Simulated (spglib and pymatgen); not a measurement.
```cif
data_B16Ce4Mn4
_chemical_formula_sum 'Ce4 Mn4 B16'
_space_group_name_H-M_alt 'Pbam'
_space_group_IT_number 55
_space_group_name_Hall '-P 2 2ab'
_cell_length_a 6.00555
_cell_length_b 11.63870
_cell_length_c 3.51009
_cell_angle_alpha 90.000
_cell_angle_beta 90.000
_cell_angle_gamma 90.000
loop_
_space_group_symop_operation_xyz
  'x, y, z'
  '-x, -y, -z'
  '-x, -y, z'
  'x, y, -z'
  'x+1/2, -y+1/2, -z'
  '-x+1/2, y+1/2, z'
  '-x+1/2, y+1/2, -z'
  'x+1/2, -y+1/2, z'
loop_
_atom_site_label
_atom_site_type_symbol
_atom_site_symmetry_multiplicity
_atom_site_Wyckoff_symbol
_atom_site_fract_x
_atom_site_fract_y
_atom_site_fract_z
_atom_site_occupancy
Ce1 Ce 4 h 0.37468 0.15055 0.50000 1
Mn1 Mn 4 h 0.36972 0.41389 0.50000 1
B1 B 4 g 0.11267 0.04563 0.00000 1
B2 B 4 g 0.13962 0.46655 0.00000 1
B3 B 4 g 0.02361 0.18902 0.00000 1
B4 B 4 g 0.21951 0.31608 0.00000 1
```

### Question
Decompose the zone-centre vibrations into irreducible representations and say which are IR or Raman active.

### Answer
Point group mmm, 24 atoms in the primitive cell, 72 modes. Γ = 12Ag + 12B1g + 6B2g + 6B3g + 6Au + 6B1u + 12B2u + 12B3u. Acoustic: B1u + B2u + B3u. IR active: 5B1u + 11B2u + 11B3u. Raman active: 12Ag + 12B1g + 6B2g + 6B3g. Silent: 6Au. (Labels as in phonopy's character tables, standard setting.)

### Question
State what symmetry allows for the dielectric, piezoelectric and elastic tensors.

### Answer
- Point group = mmm
- Centre of inversion = yes
- Chiral (Sohncke) group = no
- Spontaneous polarisation = forbidden
- Dielectric tensor = 3 independent; non-zero ε11, ε22, ε33
- Piezoelectric tensor = all zero
- Elastic tensor = 9 independent; non-zero C11, C12, C13, C22, C23, C33, C44, C55, C66

(Cartesian frame: a along x, b in the xy plane; Voigt indices.)

The structure is the DFT-relaxed one (GGA, GGA+U or r2SCAN) of Materials Project entry mp-1213778. (spglib and pymatgen; tolerance 0.01 Å.)
